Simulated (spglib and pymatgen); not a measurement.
```cif
data_La2P24Ru8
_chemical_formula_sum 'La2 P24 Ru8'
_space_group_name_H-M_alt 'Im-3'
_space_group_IT_number 204
_space_group_name_Hall '-I 2 2 3'
_cell_length_a 8.07965
_cell_length_b 8.07965
_cell_length_c 8.07965
_cell_angle_alpha 90.000
_cell_angle_beta 90.000
_cell_angle_gamma 90.000
loop_
_atom_site_label
_atom_site_type_symbol
_atom_site_symmetry_multiplicity
_atom_site_Wyckoff_symbol
_atom_site_fract_x
_atom_site_fract_y
_atom_site_fract_z
_atom_site_occupancy
La1 La 2 a 0.00000 0.00000 0.00000 1
P1 P 24 g 0.00000 0.35858 0.14367 1
Ru1 Ru 8 c 0.25000 0.25000 0.25000 1
```

Q: Which lines does a powder of this crystal give with Fe Kα radiation (λ = 1.93735 Å)?

A: Simulated powder pattern, Fe Kα, λ = 1.93735 Å (kinematic, ideal powder, no thermal factors, no anomalous dispersion; the 30 strongest lines at most, above 1 %, up to 2θ = 90°):

```tsv
2θ (°)	d (Å)	I/Imax (%)	hkl
19.52	5.713	14	(110)
27.75	4.040	22	(200)
34.16	3.299	8.7	(211)
39.64	2.857	100	(220)
44.56	2.555	44	(301)+(310)
49.08	2.332	10	(222)
53.31	2.159	29	(312)+(321)
57.31	2.020	14	(400)
61.15	1.904	1.9	(411)+(330)
64.85	1.807	29	(402)+(420)
71.94	1.649	52	(422)
75.37	1.585	22	(431)+(501)
82.09	1.475	5.0	(512)+(521)
85.41	1.428	8.7	(440)
88.71	1.386	1.8	(530)+(433)
```

Coordinates from mp-15727 of the Materials Project (computed, not measured). (spglib and pymatgen; tolerance 0.01 Å.)
